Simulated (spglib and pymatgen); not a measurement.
## Ca3(AlN2)2: a form to analyse

Space group C2/c (No. 15); a = 10.5869 Å, b = 8.2366 Å, c = 5.4964 Å, α = 90.00°, β = 92.13°, γ = 90.00°

```tsv
atom	site	symmetry	x	y	z
Ca	8f	1	0.1159	0.1376	0.5451
Ca	4e	2	0.0000	0.3985	0.2500
Al	8f	1	0.2954	0.1189	0.0877
N	8f	1	0.1227	0.1810	0.0200
N	8f	1	0.1633	0.5731	0.0823
```

### Question
Which lines does a powder of this crystal give with Cu Kα1 radiation (λ = 1.54056 Å)?

### Answer
Simulated powder pattern, Cu Kα1, λ = 1.54056 Å (kinematic, ideal powder, no thermal factors, no anomalous dispersion; the 30 strongest lines at most, above 1 %, up to 2θ = 90°):

```
2θ (°)  d (Å)  I/Imax (%)             hkl
------  -----  ----------  --------------
31.54   2.835          64        (-3 1 1)
32.30   2.769         100           (221)
32.58   2.746          23           (002)
33.70   2.658          13           (130)
33.86   2.645         8.4           (400)
35.15   2.551          43        (-1 1 2)
37.42   2.401          23  (202)+(-1 3 1)
41.66   2.166         6.6           (330)
43.93   2.059          34           (040)
44.15   2.049          40           (510)
44.57   2.031          40        (-3 3 1)
46.75   1.941         7.6        (-4 0 2)
47.34   1.919          30  (-1 3 2)+(240)
48.63   1.871          22           (402)
52.17   1.752         9.5           (113)
54.72   1.676          16           (530)
57.95   1.590         4.2           (531)
61.37   1.510         8.2        (-6 0 2)
61.74   1.501         9.2           (133)
64.19   1.450         4.8        (-5 3 2)
64.37   1.446         4.5        (-3 5 1)
64.87   1.436         9.0        (-4 2 3)
67.16   1.393         4.4           (423)
67.60   1.385          11           (442)
70.10   1.341         5.5        (-2 0 4)
72.68   1.300         4.8           (550)
73.41   1.289          11           (261)
77.04   1.237         9.2        (-8 2 1)
78.50   1.217         6.6        (-6 4 2)
80.39   1.194         4.7           (623)
```

The structure is the DFT-relaxed one (GGA, GGA+U or r2SCAN) of Materials Project entry mp-570258. Analysis: spglib and pymatgen, 0.01 Å.
